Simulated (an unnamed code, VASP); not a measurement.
# SnGe2: VASP beside the unnamed code

Aim: how closely do two programs agree when they are given the same cell, functional and k mesh? The cell is generated by rule, not measured, and may not be a known phase. The cell is taken from a series of runs on this material, whose earlier steps may have relaxed, scaled, displaced or heated it; both programs get it as it stands.

Method: plane waves, with VASP 6.6.1 beside it; PBEsol, in the unnamed code.

The structure was built from a prototype and need not be the compound's stable phase.

**1. The starting structure**

The structure is cubic, space group Pn-3m (No. 224). The conventional cell has a = 5.946 Å, b = 5.946 Å, c = 5.946 Å, α = 90.00°, β = 90.00°, γ = 90.00°. Nearest to Sn lie 4 Ge at 2.57 Å. Nearest to Ge lie 2 Sn at 2.57 Å. Farther neighbours are not listed.

**2. The unnamed code: zone-centre phonons, PBEsol**

The unnamed code runs on its default PAW (the set named soft_2) files.

Second derivatives magnify differences that forces hide, and they need a tight electronic threshold.

Contents of input.yaml:

```yaml
crystal:
  lattice:
    - [5.9457589544, 0.0, 0.0]
    - [0.0, 5.9457589544, 0.0]
    - [0.0, 0.0, 5.9457589544]
  atoms:
    - { symbol: Sn, position: [0.0, 0.0, 0.0] }
    - { symbol: Sn, position: [0.5, 0.5, 0.5] }
    - { symbol: Ge, position: [0.25, 0.25, 0.25] }
    - { symbol: Ge, position: [0.75, 0.75, 0.25] }
    - { symbol: Ge, position: [0.75, 0.25, 0.75] }
    - { symbol: Ge, position: [0.25, 0.75, 0.75] }
kpoints:
  mp_grid: { grid: [6, 6, 6] }
hamiltonian:
  xc: pbesol
scf:
  occupations: { method: methfessel_paxton, width: 0.2 }
output:
  eigenvalues: true
phonons:
  method: dfpt
```

Command:

```sh
$ dft run input.yaml --threads 8 --pin off --max-ram 14336MiB --backend cpu --events-out ev --progress --plain --runs-dir out
```

Numbers of over 12 decimals in the logs are rounded to 6 here.

Log:

```text
Engine: dft, aarch64-unknown-linux-gnu
Pseudopotentials: kind: paw
Pseudopotential: Sn, paw, valence charge 14, recommended cutoff 420 eV (normal), Sn.paw
Pseudopotential: Ge, paw, valence charge 14, recommended cutoff 420 eV (normal), Ge.paw
Functional definition: PBEsol
  exchange = pbesol_x
  correlation = pbesol_c
Crystal: 6 atoms, lattice volume = 210.195 Å³
Basis set: ecut = 420 eV, 4067 PW (Γ), exchange–correlation on 80×80×80 points (8 copies of the dense FFT grid, shifted against one another)
Bands: 51, of which v1, the nominal top of the filled ones, is band 42 counted from 1 (41 counted from 0)
Symmetry: 48 space group operations
k-points: 68 of 216 (irreducible under 2 space group operations, time reversal used)
Non-local potential: Sn, projectors of the file, l = 0: 2, l = 1: 2, l = 2: 2, l = 3: 2
Non-local potential: Ge, projectors of the file, l = 0: 2, l = 1: 2, l = 2: 3, l = 3: 1
PAW form: soft (Blöchl's): semilocal exchange-correlation on the pseudo side does not see the compensation charge
PAW frozen core: Sn, regenerated for the run's functional, and the local potential with it (the file was generated under x = pbe(κ = 0.804, μ = 0.219515), c = pbe(β = 0.066725))
PAW frozen core: Ge, regenerated for the run's functional, and the local potential with it (the file was generated under x = pbe(κ = 0.804, μ = 0.219515), c = pbe(β = 0.066725))
PAW one-centre angular grid: Sn, 590 points (default); XC on 64 Gauss nodes
PAW one-centre angular grid: Ge, 590 points (default); XC on 64 Gauss nodes
Initial density: superposition of atomic densities (neutral atoms: chi_scale 0, normalization atom), corrected by the library's trained network
Initial wavefunctions: pseudopotential atomic-orbital guess
Functional: x = pbesol(κ = 0.804, μ = 0.123457), c = pbesol(β = 0.046)
SCF iter   1: F=—  HF=-28906.553249 eV  |F-HF|=—  |Δ(HF+E_count)|=         —  Δρ=2.13e-3  dr2=1.19e-2  ethr=1.77e-3  ⟨swp⟩=7.2  Hψ=13095  notcnv=0
preconditioner: auto → LDOS  [metal: Δε(μ)=0.079 eV  Ē_g=6.870 eV  σ=0.200 eV  W_gap=0.32  n_scr=32 (ndim 8)  ℏωp=12.5 eV  f_vac=0.019  D(μ)=4.51/eV (n_scr^D=26)  β→1.0]
SCF iter   2: F=—  HF=-28906.547030 eV  |F-HF|=—  |Δ(HF+E_count)|=   6.22e-3  S|Δr|=    0.00e0  Δρ=3.78e-4  dr2=3.11e-4  ethr=1.41e-5  ⟨swp⟩=2.8  Hψ=7108  notcnv=0
SCF iter   3: F=—  HF=-28906.547112 eV  |F-HF|=—  |Δ(HF+E_count)|=   8.29e-5  S|Δr|=    0.00e0  Δρ=2.40e-4  dr2=1.19e-4  ethr=3.71e-7  ⟨swp⟩=2.0  Hψ=6257  notcnv=0
SCF iter   4: F=—  HF=-28906.547023 eV  |F-HF|=—  |Δ(HF+E_count)|=   8.93e-5  S|Δr|=    0.00e0  Δρ=8.03e-5  dr2=9.41e-6  ethr=1.42e-7  ⟨swp⟩=2.0  Hψ=6257  notcnv=0
SCF iter   5: F=—  HF=-28906.547016 eV  |F-HF|=—  |Δ(HF+E_count)|=   7.18e-6  S|Δr|=    0.00e0  Δρ=1.93e-5  dr2=1.15e-6  ethr=1.12e-8  ⟨swp⟩=2.0  Hψ=6254  notcnv=0
SCF iter   6: F=—  HF=-28906.547015 eV  |F-HF|=—  |Δ(HF+E_count)|=   5.03e-7  S|Δr|=    0.00e0  Δρ=6.91e-6  dr2=1.14e-7  ethr=1.37e-9  ⟨swp⟩=2.0  Hψ=4894  notcnv=0
SCF iter   7: F=—  HF=-28906.547016 eV  |F-HF|=—  |Δ(HF+E_count)|=   3.06e-8  S|Δr|=    0.00e0  Δρ=1.66e-6  dr2=5.76e-9  ethr=1.35e-10  ⟨swp⟩=2.0  Hψ=4917  notcnv=0
SCF iter   8: F=—  HF=-28906.547016 eV  |F-HF|=—  |Δ(HF+E_count)|=   1.39e-9  S|Δr|=    0.00e0  Δρ=2.28e-7  dr2=8.01e-11  ethr=6.86e-12  ⟨swp⟩=2.0  Hψ=6317  notcnv=0
SCF iter   9: F=-28906.547016 eV  HF=-28906.547016 eV  |F-HF|=0.00e0  |Δ(HF+E_count)|=  3.64e-11  S|Δr|=    0.00e0  Δρ=2.24e-8  dr2=1.33e-12  ethr=1.00e-12  ⟨swp⟩=11.9  Hψ=17500  notcnv=0
SCF 1 converged in 9 iterations: F = -28906.547016 eV  dr2 = 1.33e-12
  greatest PAW one-centre occupation: 0.998 electrons in one spin orbital (limit 2), on the Ge atom at site 2 (counted from 0), in its partial waves of l = 2
DFPT response loops at Γ: preconditioner auto → Kerker (q_TF=auto, 2.342 Å⁻¹) (partly filled bands, converged f_vac=0.015); β = 1.00, the filter's whole step (`scf.mixing.beta` (0.50) is not read by the response loops under this deck's `scf.mixing.preconditioner`; to damp them name `kerker` or `kerker_dos`, under which they read `scf.mixing.beta`, and type it under 1.00, their step now; both keys bind the ground state too); Broyden in place of MSR1
SCF converged after 9 iterations
Stability not checked: this state was not tested for a lower state beside it, because cold or Methfessel-Paxton smearing, or corrected tetrahedra, fill the levels in a way that the test cannot read (fill_not_monotonic; see scf.lower_state_search)
Free energy (F): -28906.547016 eV
Harris-Foulkes:  -28906.547016 eV  (|F-HF|=0.00e0)
Internal energy: -28906.544917 eV  (E = F + TS)
E sigma→0 (E₀):  -28906.546491 eV
Entropy (-TS):   -0.002099 eV (-0.350 meV/atom)
Fermi energy:    4.936868 eV
--- Per-component energies (eV) ---
  E_band       = -1124.169108
  E_kinetic    = 809.134403
  E_local      = -13641.316774  (includes V_loc(G=0)·N_el)
  E_nonlocal   = 1605.770786
  E_hartree    = 6240.520840
  E_xc         = -1050.711408
  E_vxc        = -442.065901  (∫ρ·V_xc dr)
  E_paw        = -16032.709628  (= ΣΔE_a)
  E_vpaw       = -1936.734972  (= ΣTr[D̂ρ^β])
  E_aug_tail   = 0.001678  (compensation charges beyond the density's cutoff)
  E_ewald      = -6841.476236
  E_core_change = 4.241424  (= ΣΔE_core)
  E_smearing   = -0.002099  (= −TS)
  E_closure    = -0.000000  (closes the sum)
  Σ components = -28906.547016   (vs F -28906.547016, Δ=0.00e0)
--- Band table (eV; the first three rows and the last of 68) ---
  k-point 0: bands = [... 38 lower, 2.4383, 3.2932, 3.2932, 5.6363, 5.6363, 5.6363, 6.4839, 6.4839, ... 5 higher]
  k-point 1: bands = [... 38 lower, 3.3925, 3.4329, 3.5007, 5.3488, 5.3572, 5.3572, 6.3427, 6.3427, ... 5 higher]
  k-point 2: bands = [... 38 lower, 3.6855, 3.8140, 4.4033, 4.7513, 5.1921, 5.1921, 5.8842, 5.9150, ... 5 higher]
  k-point 67: bands = [... 38 lower, 2.9882, 4.7665, 4.7665, 4.7665, 6.4317, 6.4317, 6.6838, 6.6838, ... 5 higher]
--- Phonons (Γ-DFPT): 2 representative perturbations + reference, on 68 of 216 k-points (Σ response iterations 6) ---
  k mesh reduced under 2 symmetry operations, with k and −k counted as one. Each operation leaves every solved perturbation unchanged. A smaller set is not used because it would not reduce the number of displacements times k-points to solve
  ASR residual: 6.885e-5 → 0.000e0 eV/Å²; symmetrization residual: 9.388e-6 eV/Å²
  ASR residual per site (eV/Å²): 4.77e-6 4.77e-6 6.88e-5 6.88e-5 6.88e-5 6.88e-5
  Γ frequencies (cm⁻¹): -111.75 -111.75 -111.75 -111.55 -111.55 -89.10 -89.10 -89.10 0.00 0.00 0.00 120.99 120.99 120.99 216.96 258.05 258.05 258.05
  non-analytic LO–TO correction: not included (Born effective charges unavailable; polar crystals: no LO–TO splitting at Γ)
```

It took 62 s on 8 threads of Arm Neoverse N1, shared host; peak memory 2.7 GiB.

[end of part 1 of 2]

[Lines on the potential files, build, host, timing and source positions are cut from VASP's logs without a mark.]

[Logs are printed without paths, hosts, clocks, repeated set-up lines and the standing remarks that a program may print on its own settings, such as how far it seeks lower states.]

[Hosts, paths, dates, database ids (printed as entryN), source tags and the programs' standing remarks are cut or masked in the printed files.]

[VASP runs that did not converge can be left out without a line of their own.]
